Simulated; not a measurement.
ethyl acetate (C4H8O2), singlet, geometry from GFN2-xTB; MP2/def2-TZVPPD run with an electronic-structure code.

Input for the program:
Input for the program:
```yaml
crystal:
  periodic: [false, false, false]
  atoms:
    - {symbol: C, position_ang: [2.14791550, -0.67538928, 0.00368511]}
    - {symbol: C, position_ang: [1.36207274, 0.58874852, -0.31357740]}
    - {symbol: O, position_ang: [0.03419620, 0.28539303, -0.74439066]}
    - {symbol: C, position_ang: [-0.88179845, 0.06288394, 0.20535893]}
    - {symbol: C, position_ang: [-2.21864958, -0.25756495, -0.41100464]}
    - {symbol: O, position_ang: [-0.65791703, 0.12330008, 1.38466375]}
    - {symbol: H, position_ang: [1.68952100, -1.19608164, 0.84083427]}
    - {symbol: H, position_ang: [2.16291054, -1.33629799, -0.85971189]}
    - {symbol: H, position_ang: [3.16810402, -0.41310877, 0.26869947]}
    - {symbol: H, position_ang: [1.30884122, 1.23222181, 0.57080113]}
    - {symbol: H, position_ang: [1.81195080, 1.13438528, -1.14559369]}
    - {symbol: H, position_ang: [-2.95204195, -0.42027175, 0.37234440]}
    - {symbol: H, position_ang: [-2.12738914, -1.14834261, -1.02739597]}
    - {symbol: H, position_ang: [-2.52937092, 0.56588134, -1.04893424]}
basis:
  gaussian:
    orbitals: def2-TZVPPD.json
magnetization: {spin_polarized: false}
correlation: {method: mp2}
```
The basis file holds def2-TZVPPD in the JSON format of the Basis Set Exchange.

Output, abridged:

```
Functional definition: HF
2122 factors; integrals over basis functions are off by at most 1.1e-3 eV
mean field evaluation 1: about -8321.6018 eV, gradient 4.7e1 eV
mean field evaluation 2: about -8321.7978 eV, gradient 4.8e1 eV
mean field evaluation 4: about -8326.6328 eV, gradient 6.0e0 eV
mean field evaluation 8: about -8326.7423 eV, gradient 5.4e-1 eV
mean field evaluation 16: about -8326.7440 eV, gradient 2.6e-6 eV
mean field -8326.74398135 eV, -306.0021972449 hartree, gradient 2.6e-6 eV, S^2 0.000000; 0 other end points of the search recorded, 0 dependent functions left out
6 core orbitals not correlated
reference -8326.74398135 eV, -306.0021972449 hartree; 18, 18 occupied and 340, 340 virtual orbitals, 2122 factors
second order -31.20075715 eV of doubles, -0.00000000 eV of singles
Total energy: -8357.94473851 eV, -307.1488039217 hartree
```
